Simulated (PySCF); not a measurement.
Mg4, SMILES [Mg]12[Mg]3[Mg]1[Mg]23 (connectivity only; charge and spin as stated), neutral, multiplicity 1.

The structure is a stationary point at PBE0-D3(BJ)/def2-TZVP.

Calculation: C-PCM-B3LYP/def2-SVP (PySCF).

The values are the electrostatic part of the solvation free energy, E(continuum) − E(gas) at the gas-phase geometry, in a cavity of scaled van der Waals radii (PySCF's table); cavitation and dispersion terms are not included. A continuum can't describe solvent molecules that bind to the metal. In vacuum the orbital gap is 2.88 eV. The dipole moment in vacuum is 0.00 D.

Computed values in water (ε = 78.36), benzene (ε = 2.27), methanol (ε = 32.61):
```
solvent       ε  ΔG(elec) (kcal/mol)  dipole (D)  gap (eV)
--------  -----  -------------------  ----------  --------
water     78.36                 -2.3        0.00      2.96
benzene    2.27                 -1.2        0.00      2.91
methanol  32.61                 -2.3        0.00      2.95
```
